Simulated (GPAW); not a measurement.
**1 ML Co on Mo(001), 3 substrate layers: which magnetic order is lowest**

Does 1 ML Co on Mo(001), 3 substrate layers prefer parallel or opposed moments, or none?

Method: PBE; plane waves with GPAW's PAW setups, scalar-relativistic, in GPAW 26.7.0.

### Step 1. Starting point

The cell holds 4 atoms: 3 Mo and 1 Co. Cell: a = 3.147 Å, b = 3.147 Å, c = 18.516 Å, α = 90.0°, β = 90.0°, γ = 90.0°. pseudomorphic film on the substrate's lattice, hard-sphere layer spacings, unrelaxed, 14 A of vacuum. Vacuum lies along c.

### Step 2. Run 1 (ferro +)

Parallel moments need no larger cell; this start tests for a ferromagnetic state only.

Input file order1.py:

```python
import json
import numpy as np
from ase import Atoms
from ase.parallel import paropen, parprint
from gpaw import GPAW

atoms = Atoms(['Mo', 'Mo', 'Mo', 'Co'],
    cell=[[3.14683, 0.0, 0.0],
         [0.0, 3.14683, 0.0],
         [0.0, 0.0, 18.515954]],
    scaled_positions=[[0.0, 0.0, 0.378052],
         [0.5, 0.5, 0.463029],
         [0.0, 0.0, 0.548005],
         [0.5, 0.5, 0.621948]],
    pbc=True,
    magmoms=[0.0, 0.0, 0.0, 2.0])
atoms.calc = GPAW(mode={'name': 'pw', 'ecut': 500},
    xc='PBE',
    kpts={'size': (10, 10, 1), 'gamma': True},
    occupations={'name': 'fermi-dirac', 'width': 0.05},
    convergence={'density': 1e-05, 'energy': 1e-05},
    maxiter=250,
    symmetry={'tolerance': 1e-4},
    txt='order1.txt')
e = atoms.get_potential_energy(force_consistent=True)
res = {'free_energy': e, 'energy_sigma0': atoms.get_potential_energy(), 'fermi_energy': atoms.calc.get_fermi_level()}
res['moments'] = atoms.get_magnetic_moments().tolist()
res['total'] = atoms.get_magnetic_moment()
parprint('site moments (muB):', np.round(res['moments'], 3))
parprint(f"total moment: {res['total']:.3f} muB")
parprint(f'free energy: {e:.6f} eV')
atoms.calc.write('order1.gpw')
with paropen('results.json', 'w') as f:
    json.dump(res, f)
```

Launch:

```bash
> OMP_NUM_THREADS=1 mpirun -n 4 gpaw python order1.py > order1.log
```

What it wrote:

```text
site moments (muB): [-0.15  -0.028  0.133  1.444]
total moment: 1.434 muB
free energy: -38.014037 eV

--- order1.txt ---
Input parameters:
  mode=PW(ecut=500),
  convergence={'density': 1e-05, 'energy': 1e-05},
  kpts=MonkhorstPack(size=(10, 10, 1), gamma=True),
  maxiter=250,
  occupations=Occupations(name='fermi-dirac', width=0.05),
  symmetry=Symmetry(tolerance=0.0001),
  xc=XC(name='PBE')

Diagonalizing LCAO Hamiltonian
Converting LCAO to pw mode
   .-------.
  /|       |
 * |       |
 | |       |
 | |       |
 | |       |
 | |       |
 | |       |
 | |       |
 | |       |
 | |  Co   |
 | |       |
 Mo|       |
 | |  Mo   |
 | |       |
 | |       |
 Mo|       |
 | |       |
 | |       |
 | |       |
 | |       |
 | |       |
 | |       |
 | .-------.
 |/       /
 *-------*

Atoms  # Å, Bohr magnetons
|   | symbol |        x |        y |         z |    initial magnetic moments |
|---|--------|----------|----------|-----------|-----------------------------|
| 0 |     Mo | 0.000000 | 0.000000 |  6.999993 | ( 0.0000,  0.0000,  0.0000) |
| 1 |     Mo | 1.573415 | 1.573415 |  8.573424 | ( 0.0000,  0.0000,  0.0000) |
| 2 |     Mo | 0.000000 | 0.000000 | 10.146835 | ( 0.0000,  0.0000,  0.0000) |
| 3 |     Co | 1.573415 | 1.573415 | 11.515961 | ( 0.0000,  0.0000,  2.0000) |

Unit cell  # Å
| periodic |        x |        y |         z |   lengths |    angles |
|----------|----------|----------|-----------|-----------|-----------|
|      yes | 3.146830 | 0.000000 |  0.000000 |  3.146830 | 90.000000 |
|      yes | 0.000000 | 3.146830 |  0.000000 |  3.146830 | 90.000000 |
|      yes | 0.000000 | 0.000000 | 18.515954 | 18.515954 | 90.000000 |

Number of symmetries: 8

BZ-sampling:
  Number of BZ points: 100
  Number of IBZ points: 21

  Monkhorst-Pack size: [10, 10, 1]
  Monkhorst-Pack shift: [0.05, 0.05, 0.0]

K-points  # in reciprocal-cell coordinates
|     |                                coordinates |     weight |
|-----|--------------------------------------------|------------|
|   0 | (  0.00000000,   0.00000000,   0.00000000) | 0.01000000 |
|   1 | (  0.10000000,   0.00000000,   0.00000000) | 0.04000000 |
|   2 | (  0.10000000,   0.10000000,   0.00000000) | 0.04000000 |
|   3 | (  0.20000000,   0.00000000,   0.00000000) | 0.04000000 |
|   4 | (  0.20000000,   0.10000000,   0.00000000) | 0.08000000 |
|   5 | (  0.20000000,   0.20000000,   0.00000000) | 0.04000000 |
|   6 | (  0.30000000,   0.00000000,   0.00000000) | 0.04000000 |
|   7 | (  0.30000000,   0.10000000,   0.00000000) | 0.08000000 |
|   8 | (  0.30000000,   0.20000000,   0.00000000) | 0.08000000 |
|   9 | (  0.30000000,   0.30000000,   0.00000000) | 0.04000000 |
| ... |                                            |            |
|  20 | (  0.50000000,   0.50000000,   0.00000000) | 0.01000000 |

Plane wave coefficients: 4712
Cutoff: 500.0 eV

Spin-components: 2 (collinear spins)
Bands:           36
Projectors:      24
Spin-degeneracy: 1
Datatype:        complex128

Parallelization:
  kpt:    4
  domain: 1
  band:   1

Density:
  Valence electrons: 51.0
  Components: 2
  Grid points: [18 18 96]
  Charge: 0.0  # |e|

Potential:
  Grid points: [18 18 96]

species:
  Mo:
    name:    Molybdenum
    Z:       42.0
    valence: 14
    core:    28
    charge:  0.0  # [|e|]
    compensation charges:
      type: gauss
      rc: 0.38  # [Å]
      lmax: 2
    cutoffs:
      filter: 2.16  # [Å]
      core: 1.42  # [Å]
    projectors
    | kind |    occ | energy [eV] | rcut [Å] |
    |------|--------|-------------|----------|
    |   4s |  2.000 |     -64.307 |    1.238 |
    |   5s |  1.000 |      -4.084 |    1.238 |
    |   4p |  6.000 |     -38.491 |    1.296 |
    |   5p |  0.000 |      -1.044 |    1.296 |
    |   4d |  5.000 |      -3.754 |    1.296 |
    |    d |        |      23.458 |    1.296 |

    Using partial waves for Mo as LCAO basis

  Co:
    name:    Cobalt
    Z:       27.0
    valence: 9
    core:    18
    charge:  0.0  # [|e|]
    compensation charges:
      type: gauss
      rc: 0.32  # [Å]
      lmax: 2
    cutoffs:
      filter: 1.87  # [Å]
      core: 2.55  # [Å]
    projectors
    | kind |    occ | energy [eV] | rcut [Å] |
    |------|--------|-------------|----------|
    |   4s |  2.000 |      -5.469 |    1.005 |
    |   4p |  0.000 |      -1.277 |    1.058 |
    |   3d |  7.000 |      -8.205 |    1.005 |
    |    s |        |      21.742 |    1.005 |
    |    p |        |      25.934 |    1.058 |
    |    d |        |      19.007 |    1.005 |

    Using partial waves for Co as LCAO basis

Reference energy: -368304.927800  # eV

eigensolver:
  PPCG
  Converge bands: occupied
  niter=2

density mixing:
  MSR1-Mixer
  Pratt-step length: 0.05
  Maximum mixing coefficient: 0.75
  Old densities: 10
  SVD Regularization: 0.005
  Good broyden scale: 1.0
  Trust region scale: 1.0
  Backstep threshold: 4.0
  History deletion threshold: 6.0
  Fourier metric: weight=20.0, sigma=0.015

occupation numbers:
  Fermi-Dirac:
    width: 0.0500  # eV

poisson solver:
  ecut: 4000.0  # eV

xc functional:
  name: PBE with 2 nearest neighbor stencil

convergence criteria:
- Maximum integral of absolute [dens]ity change: 1e-05 electrons / valence electron
- Maximum [total energy] change in last 3 cyles: 1e-05 eV / valence electron
- Maximum integral of absolute [eigenst]ate change: 4e-08 eV^2 / valence electron
maximum number of iterations: 250

SCF iterations
|iter     |      energy | eigst |  dens |  magmom |
|---------|-------------|-------|-------|---------|
|iter:   1|       0s |  -44.310572 | +0.43 |       |  +2.0041|
|iter:   2|       4s |  -47.085150 | -0.64 | -0.74 |  +1.9402|
|iter:   3|       7s |  -41.139067 | -1.06 | -0.67 |  +1.9604|
|iter:   4|      11s |  -40.097783 | -1.67 | -0.86 |  +1.9155|
|iter:   5|      15s |  -39.281747 | -1.05 | -0.94 |  +1.8159|
|iter:   6|      18s |  -38.439166 | -1.56 | -1.03 |  +1.8042|
|iter:   7|      22s |  -38.059758 | -1.46 | -1.23 |  +1.7296|
|iter:   8|      26s |  -37.956602 | -1.85 | -1.43 |  +1.6651|
|iter:   9|      29s |  -37.970749 | -2.62 | -1.65 |  +1.6112|
|iter:  10|      33s |  -37.976889 | -3.05 | -1.71 |  +1.5594|
[... 11 iterations left out ...]
|iter:  22|      77s |  -37.992630c| -5.70 | -3.84 |  +1.4413|
|iter:  23|      80s |  -37.992506c| -6.06 | -3.19 |  +1.4406|
|iter:  24|      84s |  -37.992494c| -6.56 | -3.80 |  +1.4382|
|iter:  25|      87s |  -37.992482c| -7.22 | -4.26 |  +1.4367|
|iter:  26|      91s |  -37.992477c| -7.54c| -4.48 |  +1.4355|
|iter:  27|      94s |  -37.992469c| -7.63c| -4.46 |  +1.4351|
|iter:  28|      95s |  -37.992470c| -7.67c| -4.73 |  +1.4349|
|iter:  29|      97s |  -37.992466c| -8.07c| -4.86 |  +1.4346|
|iter:  30|      99s |  -37.992467c| -8.23c| -4.99 |  +1.4345|
|iter:  31|     101s |  -37.992466c| -8.60c| -5.53c|  +1.4345|

Converged in 31 steps
Energy contributions relative to reference atoms: (reference = -368304.927800)

Energy contributions:
  Kinetic:         -46.843086
  Coulomb:          29.813935
  Zero:             -0.778584
  External:          0.000000
  Xc:              -20.163160
  Entropy:          -0.043142
  Spinorbit:         0.000000
  ----------------------------
  Free energy:     -38.014037
  Extrapolated:    -37.992466

dipole moment: (-23.488687, -23.488687, -0.039339)  # |e|*Ang

Total magnetic moment: (0.000000, 0.000000, 1.434456)

Local magnetic moments
|        x |        y |         z |
|----------|----------|-----------|
| 0.000000 | 0.000000 | -0.149918 |  # Mo   0
| 0.000000 | 0.000000 | -0.027849 |  # Mo   1
| 0.000000 | 0.000000 |  0.133314 |  # Mo   2
| 0.000000 | 0.000000 |  1.444261 |  # Co   3

Fermi level: 1.368
Eigenvalues  # (at kpt = [0.000, 0.000, 0.000])
| band index |      eig [eV] | occ [0-1] |      eig [eV] | occ [0-1] |
|------------|---------------|-----------|---------------|-----------|
|          0 |       -59.914 |     1.000 |       -59.848 |     1.000 |
|        ... |               |           |               |           |
|         19 |        -0.499 |     1.000 |         0.289 |     1.000 |
|         20 |        -0.451 |     1.000 |         0.289 |     1.000 |
|         21 |        -0.188 |     1.000 |         0.530 |     1.000 |
|         22 |         0.022 |     1.000 |         0.530 |     1.000 |
|         23 |         0.332 |     1.000 |         0.611 |     1.000 |
|         24 |         0.332 |     1.000 |         1.191 |     0.972 |
|         25 |         1.003 |     0.999 |         1.218 |     0.953 |
|         26 |         1.266 |     0.886 |         1.545 |     0.028 |
|         27 |         1.467 |     0.122 |         1.570 |     0.017 |
|         28 |         1.467 |     0.122 |         1.570 |     0.017 |
|         29 |         1.966 |     0.000 |         2.248 |     0.000 |
|         30 |         2.805 |     0.000 |         2.892 |     0.000 |
|         31 |         3.566 |     0.000 |         3.654 |     0.000 |
|         32 |         3.734 |     0.000 |         3.754 |     0.000 |
|         33 |         3.734 |     0.000 |         3.754 |     0.000 |
|        ... |               |           |               |           |
|         35 |         4.646 |     0.000 |         4.757 |     0.000 |

No gap
No difference between direct/indirect transitions
```

Run time: 1.8 min. Hardware: 4 MPI ranks of Arm Neoverse V1, shared host; peak memory 1.1 GiB.

Spin moment in the augmentation sphere by atom:

| atom | spin moment in the augmentation sphere (μB) |
| --- | --- |
| Mo1 | -0.15 |
| Mo2 | -0.03 |
| Mo3 | 0.13 |
| Co4 | 1.44 |

Numbers from this step:

* magnetization: 1.434 μB
* final state: ferromagnetic

After 31 cycles the largest moment stands at 1.44 μB.

### Step 3. Start 2: antiferro q=(1/2,1/2,0) +-

Reversing part of the moments tests the sign of the couplings between them.

The cell is doubled to 8 atoms to hold this order. Its mesh is chosen so that both cells sample the same points.

Input file order2.py:

```python
import json
import numpy as np
from ase import Atoms
from ase.parallel import paropen, parprint
from gpaw import GPAW

atoms = Atoms(['Mo', 'Mo', 'Mo', 'Mo', 'Mo', 'Mo', 'Co', 'Co'],
    cell=[[6.29366, 0.0, 0.0],
         [3.14683, 3.14683, 0.0],
         [0.0, 0.0, 18.515954]],
    scaled_positions=[[0.0, 0.0, 0.378052],
         [0.5, 0.0, 0.378052],
         [0.0, 0.5, 0.463029],
         [0.5, 0.5, 0.463029],
         [0.0, 0.0, 0.548005],
         [0.5, 0.0, 0.548005],
         [0.0, 0.5, 0.621948],
         [0.5, 0.5, 0.621948]],
    pbc=True,
    magmoms=[0.0, 0.0, 0.0, 0.0, 0.0, 0.0, 2.0, -2.0])
atoms.calc = GPAW(mode={'name': 'pw', 'ecut': 500},
    xc='PBE',
    kpts={'size': (5, 10, 1), 'gamma': True},
    occupations={'name': 'fermi-dirac', 'width': 0.05},
    convergence={'density': 1e-05, 'energy': 1e-05},
    maxiter=250,
    symmetry={'tolerance': 1e-4},
    txt='order2.txt')
e = atoms.get_potential_energy(force_consistent=True)
res = {'free_energy': e, 'energy_sigma0': atoms.get_potential_energy(), 'fermi_energy': atoms.calc.get_fermi_level()}
res['moments'] = atoms.get_magnetic_moments().tolist()
res['total'] = atoms.get_magnetic_moment()
parprint('site moments (muB):', np.round(res['moments'], 3))
parprint(f"total moment: {res['total']:.3f} muB")
parprint(f'free energy: {e:.6f} eV')
atoms.calc.write('order2.gpw')
with paropen('results.json', 'w') as f:
    json.dump(res, f)
```

Launch:

```bash
> OMP_NUM_THREADS=1 mpirun -n 4 gpaw python order2.py > order2.log
```

What it wrote:

```text
site moments (muB): [-0.    -0.     0.037 -0.037 -0.     0.     1.602 -1.602]
total moment: -0.000 muB
free energy: -76.153001 eV

--- order2.txt ---
Input parameters:
  mode=PW(ecut=500),
  convergence={'density': 1e-05, 'energy': 1e-05},
  kpts=MonkhorstPack(size=(5, 10, 1), gamma=True),
  maxiter=250,
  occupations=Occupations(name='fermi-dirac', width=0.05),
  symmetry=Symmetry(tolerance=0.0001),
  xc=XC(name='PBE')

Diagonalizing LCAO Hamiltonian
Converting LCAO to pw mode

            Co     Co

       Mo     Mo
            Mo     Mo

       Mo     Mo

Atoms  # Å, Bohr magnetons
|   | symbol |        x |        y |         z |    initial magnetic moments |
|---|--------|----------|----------|-----------|-----------------------------|
| 0 |     Mo | 0.000000 | 0.000000 |  6.999993 | ( 0.0000,  0.0000,  0.0000) |
| 1 |     Mo | 3.146830 | 0.000000 |  6.999993 | ( 0.0000,  0.0000,  0.0000) |
| 2 |     Mo | 1.573415 | 1.573415 |  8.573424 | ( 0.0000,  0.0000,  0.0000) |
| 3 |     Mo | 4.720245 | 1.573415 |  8.573424 | ( 0.0000,  0.0000,  0.0000) |
| 4 |     Mo | 0.000000 | 0.000000 | 10.146835 | ( 0.0000,  0.0000,  0.0000) |
| 5 |     Mo | 3.146830 | 0.000000 | 10.146835 | ( 0.0000,  0.0000,  0.0000) |
| 6 |     Co | 1.573415 | 1.573415 | 11.515961 | ( 0.0000,  0.0000,  2.0000) |
| 7 |     Co | 4.720245 | 1.573415 | 11.515961 | ( 0.0000,  0.0000, -2.0000) |

Unit cell  # Å
| periodic |        x |        y |         z |   lengths |    angles |
|----------|----------|----------|-----------|-----------|-----------|
|      yes | 6.293660 | 0.000000 |  0.000000 |  6.293660 | 90.000000 |
|      yes | 3.146830 | 3.146830 |  0.000000 |  4.450290 | 90.000000 |
|      yes | 0.000000 | 0.000000 | 18.515954 | 18.515954 | 45.000000 |

Number of symmetries: 2

BZ-sampling:
  Number of BZ points: 50
  Number of IBZ points: 26

  Monkhorst-Pack size: [5, 10, 1]
  Monkhorst-Pack shift: [0.0, 0.05, 0.0]

Plane wave coefficients: 9424
Cutoff: 500.0 eV

Spin-components: 2 (collinear spins)
Bands:           66
Projectors:      48
Spin-degeneracy: 1
Datatype:        complex128

Parallelization:
  kpt:    4
  domain: 1
  band:   1

Density:
  Valence electrons: 102.0
  Components: 2
  Grid points: [35 24 96]
  Charge: 0.0  # |e|

Potential:
  Grid points: [35 24 96]

[... setups left out ...]
Reference energy: -736609.855601  # eV

eigensolver:
  PPCG
  Converge bands: occupied
  niter=2

density mixing:
  MSR1-Mixer
  Pratt-step length: 0.05
  Maximum mixing coefficient: 0.75
  Old densities: 10
  SVD Regularization: 0.005
  Good broyden scale: 1.0
  Trust region scale: 1.0
  Backstep threshold: 4.0
  History deletion threshold: 6.0
  Fourier metric: weight=20.0, sigma=0.015

occupation numbers:
  Fermi-Dirac:
    width: 0.0500  # eV

poisson solver:
  ecut: 4000.0  # eV

xc functional:
  name: PBE with 2 nearest neighbor stencil

convergence criteria:
- Maximum integral of absolute [dens]ity change: 1e-05 electrons / valence electron
- Maximum [total energy] change in last 3 cyles: 1e-05 eV / valence electron
- Maximum integral of absolute [eigenst]ate change: 4e-08 eV^2 / valence electron
maximum number of iterations: 250

SCF iterations
|iter     |      energy | eigst |  dens |  magmom |
|---------|-------------|-------|-------|---------|
|iter:   1|       0s |  -88.416927 | +0.51 |       |  +0.0000|
|iter:   2|      21s |  -93.269091 | -0.13 | -0.74 |  +0.0000|
|iter:   3|      42s |  -82.258347 | -0.68 | -0.70 |  +0.0000|
|iter:   4|      63s |  -80.385487 | -1.23 | -0.87 |  +0.0000|
|iter:   5|      84s |  -78.594563 | -0.83 | -0.95 |  +0.0000|
|iter:   6|     105s |  -77.055433 | -1.40 | -1.04 |  +0.0000|
|iter:   7|     126s |  -76.187795 | -1.24 | -1.24 |  +0.0000|
|iter:   8|     146s |  -76.061791 | -1.76 | -1.53 |  -0.0000|
|iter:   9|     167s |  -76.079963 | -2.44 | -1.72 |  +0.0001|
|iter:  10|     188s |  -76.101684 | -2.62 | -1.81 |  -0.0008|
[... 12 iterations left out ...]
|iter:  23|     455s |  -76.110627c| -5.94 | -3.57 |  -0.0000|
|iter:  24|     476s |  -76.110627c| -6.19 | -3.85 |  -0.0001|
|iter:  25|     497s |  -76.110628c| -6.53 | -3.84 |  -0.0000|
|iter:  26|     518s |  -76.110625c| -7.09 | -4.07 |  -0.0001|
|iter:  27|     539s |  -76.110622c| -7.51c| -4.45 |  -0.0000|
|iter:  28|     560s |  -76.110623c| -7.75c| -4.62 |  -0.0000|
|iter:  29|     581s |  -76.110622c| -7.40c| -4.48 |  -0.0000|
|iter:  30|     603s |  -76.110622c| -7.75c| -4.24 |  -0.0000|
|iter:  31|     613s |  -76.110622c| -8.07c| -4.65 |  -0.0000|
|iter:  32|     623s |  -76.110623c| -8.15c| -5.14c|  -0.0000|

Converged in 32 steps
Energy contributions relative to reference atoms: (reference = -736609.855601)

Energy contributions:
  Kinetic:         -93.938181
  Coulomb:          59.625984
  Zero:             -1.548235
  External:          0.000000
  Xc:              -40.207813
  Entropy:          -0.084756
  Spinorbit:         0.000000
  ----------------------------
  Free energy:     -76.153001
  Extrapolated:    -76.110623

dipole moment: (-134.403803, -46.982587, -0.074377)  # |e|*Ang

Total magnetic moment: (0.000000, 0.000000, -0.000027)

Local magnetic moments
|        x |        y |         z |
|----------|----------|-----------|
| 0.000000 | 0.000000 | -0.000007 |  # Mo   0
| 0.000000 | 0.000000 | -0.000011 |  # Mo   1
| 0.000000 | 0.000000 |  0.036572 |  # Mo   2
| 0.000000 | 0.000000 | -0.036566 |  # Mo   3
| 0.000000 | 0.000000 | -0.000001 |  # Mo   4
| 0.000000 | 0.000000 |  0.000001 |  # Mo   5
| 0.000000 | 0.000000 |  1.602388 |  # Co   6
| 0.000000 | 0.000000 | -1.602397 |  # Co   7

Fermi level: 1.356
Eigenvalues  # (at kpt = [0.000, 0.000, 0.000])
| band index |      eig [eV] | occ [0-1] |      eig [eV] | occ [0-1] |
|------------|---------------|-----------|---------------|-----------|
|          0 |       -59.931 |     1.000 |       -59.931 |     1.000 |
|        ... |               |           |               |           |
|         42 |         0.016 |     1.000 |         0.016 |     1.000 |
|         43 |         0.239 |     1.000 |         0.239 |     1.000 |
|         44 |         0.239 |     1.000 |         0.239 |     1.000 |
|         45 |         0.426 |     1.000 |         0.426 |     1.000 |
|         46 |         0.426 |     1.000 |         0.426 |     1.000 |
|         47 |         1.066 |     0.997 |         1.066 |     0.997 |
|         48 |         1.128 |     0.990 |         1.128 |     0.990 |
|         49 |         1.224 |     0.934 |         1.224 |     0.934 |
|         50 |         1.424 |     0.207 |         1.423 |     0.207 |
|         51 |         1.465 |     0.102 |         1.465 |     0.102 |
|         52 |         1.465 |     0.102 |         1.465 |     0.102 |
|         53 |         2.035 |     0.000 |         2.035 |     0.000 |
|         54 |         2.035 |     0.000 |         2.035 |     0.000 |
|         55 |         2.143 |     0.000 |         2.143 |     0.000 |
|         56 |         2.792 |     0.000 |         2.792 |     0.000 |
|         57 |         2.811 |     0.000 |         2.811 |     0.000 |
|        ... |               |           |               |           |
|         65 |         4.062 |     0.000 |         4.062 |     0.000 |

No gap
No difference between direct/indirect transitions
```

It took 11 min on 4 MPI ranks; peak memory 2.2 GiB; 44 min of CPU time.

Spin moment in the augmentation sphere by atom:

```csv
atom,spin moment in the augmentation sphere (μB)
Mo1,0.00
Mo2,0.00
Mo3,0.04
Mo4,-0.04
Mo5,0.00
Mo6,0.00
Co7,1.60
Co8,-1.60
```

Numbers from this step:

```yaml
magnetization: 0 μB
final_state: antiferromagnetic
```

It lies 62.5 meV a seeded atom under the first start, and its largest moment is 1.60 μB against 1.44 μB.

(Part 1 of 2 ends here.)

[Logs and program files are shortened in this print: banners, set-up blocks, solver, clock and traceback lines can be left out without a mark of their own.]

[Logs are printed without paths, hosts, clocks, repeated set-up lines and the standing remarks that a program may print on its own settings, such as how far it seeks lower states.]

[Hosts, paths, dates, database ids (printed as entryN), source tags and the programs' standing remarks are cut or masked in the printed files.]

[Where a cell is said to come from a database of computed structures, the database is the Materials Project.]
